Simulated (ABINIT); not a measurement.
A worked fit of the energy against the cutoff, with one run withheld: SrO (I4mm, 2 atoms in the cell)

```xyz
2
Lattice="0.0000 2.5671 2.5671 2.5671 0.0000 2.5671 2.5671 2.5671 0.0000" Properties=species:S:1:pos:R:3 pbc="T T T"
Sr     0.0000     0.0000     0.0500
O      2.5671     2.5671     2.5671
```

Method of the run: PBEsol, norm-conserving pseudopotentials (PseudoDojo nc-sr-04 PBEsol standard) (plane waves; ABINIT).

Base settings: pseudos = [Sr.upf, O.upf]; ecut = 42 Ha; occopt = 3; tsmear = 0.05 eV; ngkpt = 3 3 3; nshiftk = 1; shiftk = 0 0 0; potentials = PseudoDojo nc-sr-04 PBEsol standard; nband = 13; kptopt = 1.

The last step of the ladder, which sets the zero, is ecut = 101 Ha.

The starting cell has typed, rounded lattice constants, without a prior relaxation at this level. Its lattice was rescaled by up to half a per cent. One atom was moved a little off its site on purpose.

An empirical form for the window shown: the miss falls exponentially with the largest wave vector, which goes as √cutoff: ln(ΔF) = a + b·√cutoff.

| ecut | √cutoff (√Ha) | F less the last step's (meV/atom) | ln of it |
|---|---|---|---|
| 21 Ha | 4.583 | 1051.75 | 6.958 |
| 23 Ha | 4.796 | ? | ? |
| 25 Ha | 5.000 | 345.16 | 5.844 |
| 29 Ha | 5.385 | 91.15 | 4.513 |
| 34 Ha | 5.831 | 12.64 | 2.537 |

### Question
Fit the line to the 4 rows given and predict the withheld one.

### Answer
Means: x̄ = 5.1997, ȳ = 4.9630. Σ(x − x̄)(y − ȳ) = -3.021 and Σ(x − x̄)² = 0.8531, so b = -3.542 and a = ȳ − b·x̄ = 23.380; ΔF halves for each 0.20 in √cutoff. The largest residual of the fitted rows is 0.21. At x = 4.796 the line gives 6.393, that is 598 meV/atom. The run gave 596.27 meV/atom, a miss of 1.73 meV/atom (0 %). The table is a window of a longer ladder. The rows were chosen because the form fits them, the withheld one included, so this shows the method and is no test of the form.

Left out of this page: 10 runs of the series outside the window shown, repeating another row's setting, or not comparable.
